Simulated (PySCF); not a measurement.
Gas-phase reaction: 2 HPO₃ + H₂ ⇌ 2 PO₂ + 2 H₂O

Computed with PySCF and rigid-rotor harmonic-oscillator thermochemistry at 1 bar. † marks an energy on the PBE0/def2-TZVP geometry and frequencies; other levels use their own. MP2 freezes the core. 6-31G* has spherical d functions here. Open shells (unrestricted): PO₂ (multiplicity 2); the rest are closed-shell singlets. HPO₃: computed as isolated molecules; such fragments, hydroxides, amides, oligomers or adducts are transient or little studied in the gas. MP2 isn't extrapolated to the basis-set limit.

| level | ΔH°(298 K), kJ |
|---|---|
| HF/6-31G* | 324 |
| HF/def2-TZVP† | [?] |
| MP2/def2-SVP† | [?] |
| PBE0/def2-SVP† | 310 |
| PBE0/def2-TZVP | 344 |

What belongs in the gaps?


- HF/def2-TZVP†, ΔH°(298 K), kJ: 350
- MP2/def2-SVP†, ΔH°(298 K), kJ: 295
